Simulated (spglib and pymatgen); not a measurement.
Space group P6₃mc (No. 186); a = b = 10.348 Å, c = 6.973 Å, α = β = 90.00°, γ = 120.00°

```tsv
atom	site	symmetry	x	y	z
Sm	6c	.m.	0.3432	0.1716	0.4972
Sm	2b	3m.	0.6667	0.3333	0.1682
Sm	6c	.m.	0.0712	0.5356	0.2879
Sm	2a	3m.	0.0000	0.0000	0.2821
Ga	6c	.m.	0.3279	0.1639	0.0324
Co	2b	3m.	0.3333	0.6667	0.0600
```

### Question
Which reflections appear in the electron diffraction pattern down [101]?

### Answer
one of each Friedel pair, out to 0.52 1/Å (kinematic intensities, thin crystal, no double diffraction; above 0.5 % of the strongest):

```tsv
hkl	g (1/Å)	d (Å)	I (%)
1 0 -1	0.182	5.503	0.8
1 -1 -1	0.182	5.503	0.8
020	0.223	4.481	1.0
1 2 -1	0.328	3.047	17
1 -3 -1	0.328	3.047	17
2 -1 -2	0.346	2.891	16
2 0 -2	0.363	2.752	100
2 -2 -2	0.363	2.752	100
2 1 -2	0.412	2.430	2.2
2 -3 -2	0.412	2.430	2.2
040	0.446	2.240	2.2
2 2 -2	0.481	2.078	9.3
2 -4 -2	0.481	2.078	9.3
3 -1 -3	0.522	1.917	2.7
3 -2 -3	0.522	1.917	2.7
```

The structure is the DFT-relaxed one (GGA, GGA+U or r2SCAN) of Materials Project entry mp-1191458. By spglib and pymatgen, symprec 0.01 Å.
